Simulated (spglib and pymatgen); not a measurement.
**YV(SeO₄)₂ structure problem**

```
YV(SeO4)2
1.0
   10.74384     0.00000     0.00000
    0.00000     3.68429     4.05508
    0.00000    -3.68429     4.05508
Y V Se O
2 2 4 16
Direct
  0.50000   0.84290   0.84290
  0.50000   0.34290   0.34290
  0.00000   0.85740   0.85740
  0.00000   0.35740   0.35740
  0.77460   0.94910   0.44910
  0.22540   0.44910   0.94910
  0.70060   0.40610   0.90610
  0.29940   0.90610   0.40610
  0.82410   0.87670   0.75290
  0.17590   0.75290   0.87670
  0.17590   0.37670   0.25290
  0.82410   0.25290   0.37670
  0.00000   0.06020   0.06020
  0.00000   0.56020   0.56020
  0.96550   0.57210   0.07210
  0.03450   0.07210   0.57210
  0.62250   0.01920   0.51920
  0.37750   0.51920   0.01920
  0.63540   0.60570   0.10570
  0.36460   0.10570   0.60570
  0.61150   0.15680   0.01840
  0.38850   0.01840   0.15680
  0.38850   0.65680   0.51840
  0.61150   0.51840   0.65680
```

Give the reciprocal lattice vectors (with 2π) and the volume of the Brillouin zone.

rows in 1/Å:
```
 0.5848   0.0000   0.0000
 0.0000   0.8527   0.7747
 0.0000  -0.8527   0.7747
```

Zone volume 0.7727 Å⁻³.

Reduce the Γ-centred 4×8×8 Monkhorst–Pack mesh by symmetry and time reversal: how many points are left?

63 of 256.

Coordinates from mp-1190417 of the Materials Project (computed, not measured). Analysis: spglib and pymatgen, 0.01 Å.
